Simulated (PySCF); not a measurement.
Gas-phase reaction: 3 GeCl3 + 3 C3H7 (n-propyl) = 3 GeH3Cl + 3 CCl2 + 2 C3H6 (propylene)

Energies from PySCF (xtb for GFN2), thermal terms from the rigid-rotor harmonic-oscillator model, ideal gas at 1 bar. † marks an energy on the PBE0/def2-TZVP geometry and frequencies; other levels use their own. 6-31G* has spherical d functions here. Open shells (unrestricted): GeCl3 (multiplicity 2), C3H7 (n-propyl) (multiplicity 2); the rest are closed-shell singlets. GFN2 has no spin-polarisation term. B3LYP is the form with VWN-RPA correlation. Ge: all electrons, no relativistic terms. No R ln 2 is added for the mirror-image form of C3H7 (n-propyl). GeCl3: computed as isolated molecules; such fragments, hydroxides, amides, oligomers or adducts are transient or little studied in the gas. The harmonic model lacks anharmonicity and excited electronic states, which grow with temperature; levels with a mode under 35 cm⁻¹ are left out. Internal rotation in C3H7 (n-propyl), C3H6 (propylene) is treated as a harmonic vibration of one conformer, which makes the entropy rough. Warning, point group unlike the PBE0 one: C3H7 (n-propyl) (GFN2-xTB).

```
level              ΔE electronic, kJ  ΔH°(298 K), kJ  ΔS°(298 K), J/K  ΔG°(1200 K), kJ
-----------------  -----------------  --------------  ---------------  ---------------
B3LYP/def2-TZVP†                1055             973              242              691
GFN2-xTB                        1072             983              189              761
HF/6-31G*                       1308            1221              259              919
PBE/def2-TZVP†                  1046             964              242              682
PBE0/def2-QZVP†                 1130            1049              242              766
PBE0/def2-SVP†                  1195            1113              242              830
r2SCAN/def2-TZVP†               1150            1068              242              785
LDA/def2-TZVP†                  1070             988              242              705
```
ΔH° is lowest at PBE/def2-TZVP† and highest at HF/6-31G*. No reference value is set beside these.
